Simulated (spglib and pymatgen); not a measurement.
Space group Fm-3m (No. 225); a = b = c = 10.3680 Å, α = β = γ = 90.00°

```
atom  site  symmetry       x       y       z
----  ----  --------  ------  ------  ------
K       8c      -43m  0.2500  0.2500  0.2500
Pt      4a      m-3m  0.0000  0.0000  0.0000
Br     24e      4m.m  0.0000  0.0000  0.2395
```

Problem. Generate every atomic position in the conventional cell.

Solution. 36 atoms, in fractional coordinates:

```json
[
 {"atom": "K", "x": "0.2500", "y": "0.2500", "z": "0.2500"},
 {"atom": "K", "x": "0.2500", "y": "0.2500", "z": "0.7500"},
 {"atom": "K", "x": "0.2500", "y": "0.7500", "z": "0.2500"},
 {"atom": "K", "x": "0.2500", "y": "0.7500", "z": "0.7500"},
 {"atom": "K", "x": "0.7500", "y": "0.2500", "z": "0.2500"},
 {"atom": "K", "x": "0.7500", "y": "0.2500", "z": "0.7500"},
 {"atom": "K", "x": "0.7500", "y": "0.7500", "z": "0.2500"},
 {"atom": "K", "x": "0.7500", "y": "0.7500", "z": "0.7500"},
 {"atom": "Pt", "x": "0.0000", "y": "0.0000", "z": "0.0000"},
 {"atom": "Pt", "x": "0.0000", "y": "0.5000", "z": "0.5000"},
 {"atom": "Pt", "x": "0.5000", "y": "0.0000", "z": "0.5000"},
 {"atom": "Pt", "x": "0.5000", "y": "0.5000", "z": "0.0000"},
 {"atom": "Br", "x": "0.0000", "y": "0.0000", "z": "0.2395"},
 {"atom": "Br", "x": "0.0000", "y": "0.0000", "z": "0.7605"},
 {"atom": "Br", "x": "0.0000", "y": "0.2395", "z": "0.0000"},
 {"atom": "Br", "x": "0.0000", "y": "0.2605", "z": "0.5000"},
 {"atom": "Br", "x": "0.0000", "y": "0.5000", "z": "0.2605"},
 {"atom": "Br", "x": "0.0000", "y": "0.5000", "z": "0.7395"},
 {"atom": "Br", "x": "0.0000", "y": "0.7395", "z": "0.5000"},
 {"atom": "Br", "x": "0.0000", "y": "0.7605", "z": "0.0000"},
 {"atom": "Br", "x": "0.2395", "y": "0.0000", "z": "0.0000"},
 {"atom": "Br", "x": "0.2395", "y": "0.5000", "z": "0.5000"},
 {"atom": "Br", "x": "0.2605", "y": "0.0000", "z": "0.5000"},
 {"atom": "Br", "x": "0.2605", "y": "0.5000", "z": "0.0000"},
 {"atom": "Br", "x": "0.5000", "y": "0.0000", "z": "0.2605"},
 {"atom": "Br", "x": "0.5000", "y": "0.0000", "z": "0.7395"},
 {"atom": "Br", "x": "0.5000", "y": "0.2395", "z": "0.5000"},
 {"atom": "Br", "x": "0.5000", "y": "0.2605", "z": "0.0000"},
 {"atom": "Br", "x": "0.5000", "y": "0.5000", "z": "0.2395"},
 {"atom": "Br", "x": "0.5000", "y": "0.5000", "z": "0.7605"},
 {"atom": "Br", "x": "0.5000", "y": "0.7395", "z": "0.0000"},
 {"atom": "Br", "x": "0.5000", "y": "0.7605", "z": "0.5000"},
 {"atom": "Br", "x": "0.7395", "y": "0.0000", "z": "0.5000"},
 {"atom": "Br", "x": "0.7395", "y": "0.5000", "z": "0.0000"},
 {"atom": "Br", "x": "0.7605", "y": "0.0000", "z": "0.0000"},
 {"atom": "Br", "x": "0.7605", "y": "0.5000", "z": "0.5000"}
]
```

The structure is the DFT-relaxed one (GGA, GGA+U or r2SCAN) of Materials Project entry mp-27691. Analysis: spglib and pymatgen, 0.01 Å.
